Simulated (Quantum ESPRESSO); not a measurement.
Field gradients of Rb$_{3}$BiCl$_{6}$ from a PBE PAW density (pw.x of a modified build of Quantum ESPRESSO, JTH datasets) with the all-electron reconstruction of Petrilli and co-workers. The input of pw.x:

```
&CONTROL
  calculation = 'scf'
  prefix = 'x'
  pseudo_dir = './pseudo'
  outdir = './out'
  tprnfor = .true.
/
&SYSTEM
  ibrav = 0
  nat = 10
  ntyp = 3
  ecutwfc = 50
  ecutrho = 200
  occupations = 'fixed'
  nbnd = 46
/
&ELECTRONS
  conv_thr = 1e-11
/
ATOMIC_SPECIES
Rb 85.468 Rb.GGA_PBE-JTH.UPF
Bi 208.980 Bi.GGA_PBE-JTH.UPF
Cl 35.450 Cl.GGA_PBE-JTH.UPF
CELL_PARAMETERS angstrom
    0.000000000000     5.751810000000     5.751810000000
    5.751810000000     0.000000000000     5.751810000000
    5.751810000000     5.751810000000     0.000000000000
ATOMIC_POSITIONS crystal
Rb     0.750000000000     0.750000000000     0.750000000000
Rb     0.250000000000     0.250000000000     0.250000000000
Rb     0.500000000000     0.500000000000     0.500000000000
Bi     0.000000000000     0.000000000000     0.000000000000
Cl     0.765790000000     0.234210000000     0.234210000000
Cl     0.234210000000     0.765790000000     0.765790000000
Cl     0.234210000000     0.765790000000     0.234210000000
Cl     0.765790000000     0.234210000000     0.765790000000
Cl     0.234210000000     0.234210000000     0.765790000000
Cl     0.765790000000     0.765790000000     0.234210000000
K_POINTS automatic
4 4 4 0 0 0
```
The geometry is a computed Materials Project entry, not a measured one. It is Rb3BiCl6 in Fm-3m; whether this form has been observed was not checked. Stability against distortions was not tested.

Vzz is the sum of three terms, each taken along its main axis: the smooth valence density, the ions (nucleus and frozen core) with the augmentation charges of all other spheres, and the all-electron minus smooth density in the atom's own sphere. The split hangs on the datasets.  Cores are frozen. Against all-electron runs on small test molecules, this scheme's |Vzz| missed by −3 to −9 % on Cl.

| site | smooth valence density | ions and other spheres | own sphere | Vzz (a.u.) |
|---|---|---|---|---|
| Cl (atoms 5, 6, 7, 8, 9, 10) | -0.123 | 0.184 | (withheld) | (withheld) |

### Question
Fill in the missing entries.

### Answer

- Cl (atoms 5, 6, 7, 8, 9, 10), own sphere: 0.745
- Cl (atoms 5, 6, 7, 8, 9, 10), Vzz (a.u.): 0.806
